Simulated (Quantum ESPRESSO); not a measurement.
Field gradients of K$_{2}$NaInBr$_{6}$ from a PBE PAW density (pw.x of a modified build of Quantum ESPRESSO, JTH datasets) with the all-electron reconstruction of Petrilli and co-workers. The input of pw.x:

```
&CONTROL
  calculation = 'scf'
  prefix = 'x'
  pseudo_dir = './pseudo'
  outdir = './out'
  tprnfor = .true.
/
&SYSTEM
  ibrav = 0
  nat = 10
  ntyp = 4
  ecutwfc = 60
  ecutrho = 240
  occupations = 'fixed'
  nbnd = 45
/
&ELECTRONS
  conv_thr = 1e-11
/
ATOMIC_SPECIES
K 39.098 K.GGA_PBE-JTH.UPF
Na 22.990 Na.GGA_PBE-JTH.UPF
In 114.818 In.GGA_PBE-JTH.UPF
Br 79.904 Br.GGA_PBE-JTH.UPF
CELL_PARAMETERS angstrom
    0.000000000000     5.597385000000     5.597385000000
    5.597385000000     0.000000000000     5.597385000000
    5.597385000000     5.597385000000     0.000000000000
ATOMIC_POSITIONS crystal
K      0.750000000000     0.750000000000     0.750000000000
K      0.250000000000     0.250000000000     0.250000000000
Na     0.500000000000     0.500000000000     0.500000000000
In     0.000000000000     0.000000000000     0.000000000000
Br     0.758810000000     0.241190000000     0.241190000000
Br     0.241190000000     0.758810000000     0.758810000000
Br     0.241190000000     0.758810000000     0.241190000000
Br     0.758810000000     0.241190000000     0.758810000000
Br     0.241190000000     0.241190000000     0.758810000000
Br     0.758810000000     0.758810000000     0.241190000000
K_POINTS automatic
4 4 4 0 0 0
```
The geometry is a computed Materials Project entry, not a measured one. It is K2NaInBr6 in Fm-3m; whether this form has been observed was not checked. Stability against distortions was not tested.

Vzz is the sum of three terms, each taken along its main axis: the smooth valence density, the ions (nucleus and frozen core) with the augmentation charges of all other spheres, and the all-electron minus smooth density in the atom's own sphere. The split hangs on the datasets.  Cores are frozen. Against all-electron runs on small test molecules, this scheme's |Vzz| missed by −5 % on Br.

```json
[
 {"site": "Br (atoms 5, 6, 7, 8, 9, 10)", "smooth valence density": "-0.100", "ions and other spheres": "0.170", "own sphere": "?", "Vzz (a.u.)": "?"}
]
```

Some entries are withheld; supply them.


- Br (atoms 5, 6, 7, 8, 9, 10), own sphere: 2.633
- Br (atoms 5, 6, 7, 8, 9, 10), Vzz (a.u.): 2.703
